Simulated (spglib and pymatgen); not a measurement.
## YGePd structure problem

The cell below is in an arbitrary setting: basis, origin, orientation and order of atoms are not standard.

```xyz
18
Lattice="2.2077 -10.5849 3.8285 2.2077 10.5849 3.8285 -2.2077 -10.5849 3.8285" Properties=species:S:1:pos:R:3 pbc="T T T"
Ge     2.4992    -1.8873     5.8564
Ge     0.2915    -2.4991     2.0148
Ge     2.4992     0.8648     5.8564
Ge     2.4992    -5.4798     8.2752
Ge     2.4992    -9.1083     5.8433
Ge     0.2915    -6.1276     4.4467
Pd     2.4992    -6.1657     5.7561
Pd     2.4992    -2.7171     8.3664
Pd     0.2915    -2.0334     4.5600
Pd     0.2915    -8.8902     4.5378
Pd     0.2915     1.0109     4.5600
Pd     2.4992     5.1432     5.7561
Y      0.2915   -18.1562     6.7622
Y      0.2915    -7.5544     7.3633
Y      0.2915    -0.5112     7.4046
Y      0.2915   -11.0961     6.7752
Y      0.2915    -4.0360     6.7622
Y      0.2915   -14.6378     7.3633
```

Problem. Determine the space group and list the independent atoms.

Solution. Orthorhombic, point group mm2, Pearson symbol oI36; the primitive cell holds 18 atoms. Sites, in one of the equivalent choices of origin:

Space group Imm2 (No. 44); a = 4.415 Å, b = 21.170 Å, c = 7.657 Å, α = β = γ = 90.00°

```json
[
 {"atom": "Y", "site": "2a", "symmetry": "mm2", "x": "0.0000", "y": "0.0000", "z": "0.4661"},
 {"atom": "Y", "site": "4d", "symmetry": "m..", "x": "0.0000", "y": "0.3335", "z": "0.4644"},
 {"atom": "Y", "site": "2b", "symmetry": "mm2", "x": "0.5000", "y": "0.0000", "z": "0.0483"},
 {"atom": "Y", "site": "4d", "symmetry": "m..", "x": "0.0000", "y": "0.1673", "z": "0.5429"},
 {"atom": "Ge", "site": "4d", "symmetry": "m..", "x": "0.0000", "y": "0.0650", "z": "0.8461"},
 {"atom": "Ge", "site": "4d", "symmetry": "m..", "x": "0.0000", "y": "0.2347", "z": "0.1620"},
 {"atom": "Ge", "site": "4d", "symmetry": "m..", "x": "0.5000", "y": "0.0939", "z": "0.3444"},
 {"atom": "Pd", "site": "4d", "symmetry": "m..", "x": "0.0000", "y": "0.1042", "z": "0.1739"},
 {"atom": "Pd", "site": "4d", "symmetry": "m..", "x": "0.5000", "y": "0.2329", "z": "0.3330"},
 {"atom": "Pd", "site": "4d", "symmetry": "m..", "x": "0.0000", "y": "0.4281", "z": "0.1768"}
]
```

Structure: Materials Project mp-1190225, relaxed with DFT. (spglib and pymatgen; tolerance 0.01 Å.)
